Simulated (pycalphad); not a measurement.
CALPHAD calculation (pycalphad, COST 507 light-alloy database (1999)), 1 atm. The database dates from 1999; later assessments differ in places, in temperatures and in the compounds included. Amounts are mole fractions of atoms.

Q: Give the equilibrium state of Zr-2.44Sn (at.%) at 500 K.

A: 
```
T = 500.00 K, P = 101325 Pa, N = 1 mol of atoms
G = -27163 J/mol, H = -226 J/mol, S = 53.88 J/(mol K)  (SER reference)
chemical potentials (J/mol): Zr -21106, Sn -269370
phase             fraction      x(Zr)      x(Sn)
HCP_A3              0.8781     1.0000   1.39e-05
SNZR4               0.1219     0.8000     0.2000
```

Q: Give the equilibrium state of Zr-2.44Sn (at.%) at 1200 K.

A: 
```
T = 1200.00 K, P = 101325 Pa, N = 1 mol of atoms
G = -75809 J/mol, H = 26461 J/mol, S = 85.22 J/(mol K)  (SER reference)
chemical potentials (J/mol): Zr -69371, Sn -333216
phase             fraction      x(Zr)      x(Sn)
BCC_A2              0.7106     0.9813     0.0187
HCP_A3              0.2894     0.9615     0.0385
```

Database names, with the compositions (at.%) that they take in these runs: SNZR4: Zr 80 Sn 20. BCC_A2 is bcc; HCP_A3 is hcp.
